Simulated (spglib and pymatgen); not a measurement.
An unreduced description of a crystal follows.

```yaml
crystal:
  lattice:
    - [1.89822, 1.89822, -6.34794]
    - [3.79643, 0.00000, 0.00000]
    - [5.69464, -1.89822, -6.34794]
  atoms:
    - { symbol: Ni, position: [0.81771, 0.44620, 0.78397] }
    - { symbol: Ni, position: [0.31771, 0.44620, 0.28397] }
    - { symbol: S, position: [0.72301, 0.13560, 0.68927] }
    - { symbol: S, position: [0.41241, 0.75680, 0.37867] }
    - { symbol: Tl, position: [0.06771, 0.44620, 0.03397] }
```

Q: What is the symmetry of this crystal? Give space group, standard cell and sites.

A: Tetragonal, point group 4/mmm, Pearson symbol tI10; the primitive cell holds 5 atoms. Sites, in one of the equivalent choices of origin:

Space group I4/mmm (No. 139); a = b = 3.7964 Å, c = 12.6959 Å, α = β = γ = 90.00°

```
atom  site  symmetry       x       y       z
----  ----  --------  ------  ------  ------
Tl      2a     4/mmm  0.0000  0.0000  0.0000
Ni      4d      -4m2  0.0000  0.5000  0.2500
S       4e       4mm  0.0000  0.0000  0.3447
```

The structure is the DFT-relaxed one (GGA, GGA+U or r2SCAN) of Materials Project entry mp-559492. Worked out with spglib and pymatgen to 0.01 Å.
